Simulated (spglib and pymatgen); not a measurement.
**ZnFe₂As₂H₂O₁₀: one structure**

Space group P2₁/c (No. 14); a = 6.752 Å, b = 7.811 Å, c = 9.954 Å, α = γ = 90.00°, β = 131.32°

```
atom  site  symmetry       x       y       z
----  ----  --------  ------  ------  ------
Zn      2d        -1  0.5000  0.0000  0.5000
Fe      4e         1  0.0338  0.3628  0.2636
H       4e         1  0.1070  0.1187  0.4525
As      4e         1  0.6091  0.3743  0.3673
O       4e         1  0.7064  0.3814  0.2450
O       4e         1  0.2707  0.3659  0.2126
O       4e         1  0.2825  0.0547  0.0057
O       4e         1  0.2723  0.6904  0.0047
O       4e         1  0.1140  0.1152  0.3568
```

Primitive lattice vectors (Å):
```
 6.7520   0.0000   0.0000
 0.0000   7.8113   0.0000
-6.5725   0.0000   7.4762
```

Q: Compute the reciprocal basis b1, b2, b3 (a_i·b_j = 2π δ_ij).

A: rows in 1/Å:
```
0.9306  0.0000  0.8181
0.0000  0.8044  0.0000
0.0000  0.0000  0.8404
```

Zone volume 0.6291 Å⁻³.

Q: Reduce the Γ-centred 6×4×4 Monkhorst–Pack mesh by symmetry and time reversal: how many points are left?

A: 42 of 96.

Coordinates from mp-766713 of the Materials Project (computed, not measured). By spglib and pymatgen, symprec 0.01 Å.
